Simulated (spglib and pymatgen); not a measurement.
# Yb(Ga$_{2}$Ge)$_{2}$ in I4cm

Space group I4cm (No. 108); a = 6.1103 Å, b = 6.1103 Å, c = 15.1019 Å, α = 90.00°, β = 90.00°, γ = 90.00°

```tsv
atom	site	symmetry	x	y	z
Yb	4b	2.mm	0.0000	0.5000	0.0825
Ga	8c	..m	0.2886	0.2114	0.2527
Ga	4a	4..	0.0000	0.0000	0.4925
Ga	4a	4..	0.0000	0.0000	0.1575
Ge	8c	..m	0.1591	0.3409	0.4049
```

In the conventional cell, repeated periodically, the Yb atom at (0.0000, 0.5000, 0.0825) of the first cell is removed; no atom relaxes.

**Question.** Give the symmetry of the changed crystal and its independent sites.

**Answer.** Orthorhombic, point group mm2 (order 4, from 8), Pearson symbol oS54. Sites in one of the equivalent settings:

Space group Cmm2 (No. 35); a = b = 8.6413 Å, c = 15.1019 Å, α = β = γ = 90.00°

| atom | site | symmetry | x | y | z |
|---|---|---|---|---|---|
| Yb | 2a | mm2 | 0.0000 | 0.0000 | 0.0825 |
| Ga | 4e | m.. | 0.0000 | 0.2886 | 0.2527 |
| Ga | 4d | .m. | 0.2114 | 0.0000 | 0.2527 |
| Ga | 4c | ..2 | 0.2500 | 0.2500 | 0.4925 |
| Ga | 4c | ..2 | 0.2500 | 0.2500 | 0.1575 |
| Ge | 4e | m.. | 0.0000 | 0.1591 | 0.4049 |
| Ge | 4d | .m. | 0.3409 | 0.0000 | 0.4049 |
| Yb | 2a | mm2 | 0.0000 | 0.0000 | 0.5826 |
| Yb | 2b | mm2 | 0.0000 | 0.5000 | 0.5826 |
| Ga | 4e | m.. | 0.0000 | 0.2114 | 0.7527 |
| Ga | 4d | .m. | 0.2886 | 0.0000 | 0.7527 |
| Ga | 4c | ..2 | 0.2500 | 0.2500 | 0.9925 |
| Ga | 4c | ..2 | 0.2500 | 0.2500 | 0.6575 |
| Ge | 4e | m.. | 0.0000 | 0.3409 | 0.9049 |
| Ge | 4d | .m. | 0.1591 | 0.0000 | 0.9049 |

Coordinates from mp-1104748 of the Materials Project (computed, not measured). By spglib and pymatgen, symprec 0.01 Å.
